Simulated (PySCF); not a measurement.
AlF, neutral, multiplicity 1. Atoms are numbered in the order given.

```xyz
2

Al     0.0000     0.0000    -0.6899
F      0.0000     0.0000     0.9966
```

Geometry: PBE-D3(BJ)/def2-TZVPD.

The numbers are results of PySCF 2.14.0 with PBE-D3(BJ)/def2-TZVPD, not measurements.

Frequencies are harmonic and unscaled.

```csv
mode,ν (cm⁻¹),IR (km/mol),moving atoms (share of kinetic energy)
1,742,103.5,"F 59 %, Al 41 %"
```
